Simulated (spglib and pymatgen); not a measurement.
Space group I4₁/amd, origin choice 1 (No. 141); a = 4.3330 Å, b = 4.3330 Å, c = 13.5367 Å, α = 90.00°, β = 90.00°, γ = 90.00°

```tsv
atom	site	symmetry	x	y	z
Pr	4a	-4m2	0.0000	0.0000	0.0000
Si	8e	2mm.	0.0000	0.0000	0.4140
```

Q: How many optical modes are there at Γ, of which symmetry, and which show in IR and Raman spectra?

A: Point group 4/mmm, 6 atoms in the primitive cell, 18 modes. Γ = A1g + 2B1g + 3Eg + 2A2u + B2u + 3Eu. Acoustic: A2u + Eu. IR active: A2u + 2Eu. Raman active: A1g + 2B1g + 3Eg. Silent: B2u. (Labels as in phonopy's character tables, standard setting.)

Structure: Materials Project mp-27760, relaxed with DFT. (spglib and pymatgen; tolerance 0.01 Å.)
